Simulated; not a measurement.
System: C₂H₂, charge 0, multiplicity 1. 
Structure (B3LYP-D3(BJ)/def2-TZVP minimum search):
SMILES: [C]=C
```xyz
4

C     -0.4393     0.0812     0.1600
C      0.7558    -0.1397    -0.2753
H     -0.6164     0.8301     0.9282
H     -1.2827    -0.4790    -0.2365
```

Basis-set convergence of Hartree-Fock and CCSD(T) correlation energies (hartree) with the program. Valence correlation only, unless marked. No spin-orbit coupling. No relativistic terms.

The Hartree-Fock reference is unstable (checked in the largest basis), which strains HF and MP2. 

```json
[
 {"basis": "def2-SVP", "functions": "38", "E(HF)": "-76.70505", "E(corr, CCSD(T))": "-0.26943", "rough core time": "under 20 s"},
 {"basis": "def2-TZVPP", "functions": "90", "E(HF)": "-76.79646", "E(corr, CCSD(T))": "-0.32183", "rough core time": "under 20 s"},
 {"basis": "def2-QZVPP", "functions": "174", "E(HF)": "-76.79970", "E(corr, CCSD(T))": "-0.33816", "rough core time": "23 s"}
]
```

Extrapolating the two largest sets (X = 3 and 4) as X^-3: E(corr) = (64·(-0.33816) - 27·(-0.32183))/37 = -0.3501 Eh, an estimate of the basis-set limit. The largest set recovers 96.6 % of it, the smallest 77.0 %.
